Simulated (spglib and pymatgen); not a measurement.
Space group Pm-3n (No. 223); a = b = c = 5.1854 Å, α = β = γ = 90.00°

```json
[
 {"atom": "Nb", "site": "6c", "symmetry": "-4m.2", "x": "0.0000", "y": "0.5000", "z": "0.2500"},
 {"atom": "Ga", "site": "2a", "symmetry": "m-3.", "x": "0.0000", "y": "0.0000", "z": "0.0000"}
]
```

Q: Describe the stacking of atomic layers parallel to (110) and the surface mesh of an ideal cut.

A: Surface mesh 5.185 Å × 7.333 Å, angle 90.0°, area 38.03 Å². The stacking repeats (up to a lateral shift) every 3.667 Å. Layers (atoms within 0.1 Å grouped), per mesh:

```
layer  height (Å)  atoms  gap to next (Å)
-----  ----------  -----  ---------------
1            0.00    Nb2             0.92
2            0.92    Ga2             0.92
3            1.83    Nb2             0.92
4            2.75    Nb2             0.92
```

The structure is the DFT-relaxed one (GGA, GGA+U or r2SCAN) of Materials Project entry mp-2670. By spglib and pymatgen, symprec 0.01 Å.
